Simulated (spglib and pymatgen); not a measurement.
Space group P-3m1 (No. 164); a = 3.9174 Å, b = 3.9174 Å, c = 8.3612 Å, α = 90.00°, β = 90.00°, γ = 120.00°

```
atom  site  symmetry       x       y       z
----  ----  --------  ------  ------  ------
Ce      2d       3m.  0.3333  0.6667  0.3220
C       1a      -3m.  0.0000  0.0000  0.0000
N       2c       3m.  0.0000  0.0000  0.1480
O       2d       3m.  0.6667  0.3333  0.3952
```

Do the factor-group analysis of the Γ-point phonons.

Point group -3m, 7 atoms in the primitive cell, 21 modes. Γ = 3A1g + 3Eg + 4A2u + 4Eu. Acoustic: A2u + Eu. IR active: 3A2u + 3Eu. Raman active: 3A1g + 3Eg. Silent: none. (Labels as in phonopy's character tables, standard setting.)

Coordinates from mp-1025352 of the Materials Project (computed, not measured). Worked out with spglib and pymatgen to 0.01 Å.
